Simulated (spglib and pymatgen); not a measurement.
Cd$_{2}$Os$_{2}$O$_{7}$ in Fd-3m

```cif
data_Cd16O56Os16
_chemical_formula_sum 'Cd16 Os16 O56'
_space_group_name_H-M_alt 'Fd-3m :1'
_space_group_IT_number 227
_space_group_name_Hall 'F 4d 2 3 -1d'
_cell_length_a 10.30884
_cell_length_b 10.30884
_cell_length_c 10.30884
_cell_angle_alpha 90.000
_cell_angle_beta 90.000
_cell_angle_gamma 90.000
loop_
_atom_site_label
_atom_site_type_symbol
_atom_site_symmetry_multiplicity
_atom_site_Wyckoff_symbol
_atom_site_fract_x
_atom_site_fract_y
_atom_site_fract_z
_atom_site_occupancy
Cd1 Cd 16 d 0.62500 0.62500 0.62500 1
Os1 Os 16 c 0.12500 0.12500 0.12500 1
O1 O 8 b 0.50000 0.50000 0.50000 1
O2 O 48 f 0.00000 0.00000 0.19236 1
```

Task: What layers does a cut along (211) meet, and what is the surface unit cell?

Result: Surface mesh 7.289 Å × 17.855 Å, angle 90.0°, area 130.16 Å². The stacking repeats (up to a lateral shift) every 2.104 Å. Layers (atoms within 0.1 Å grouped), per mesh:

```json
[
 {"layer": "1", "height (Å)": "0.00", "atoms": "O2 Cd2 Os2", "gap to next (Å)": "0.49"},
 {"layer": "2", "height (Å)": "0.49", "atoms": "O2", "gap to next (Å)": "0.32"},
 {"layer": "3", "height (Å)": "0.81", "atoms": "O4", "gap to next (Å)": "0.24"},
 {"layer": "4", "height (Å)": "1.05", "atoms": "Cd2 Os2", "gap to next (Å)": "0.24"},
 {"layer": "5", "height (Å)": "1.29", "atoms": "O4", "gap to next (Å)": "0.32"},
 {"layer": "6", "height (Å)": "1.62", "atoms": "O2", "gap to next (Å)": "0.49"}
]
```

Structure: Materials Project mp-5950, relaxed with DFT. Analysis: spglib and pymatgen, 0.01 Å.
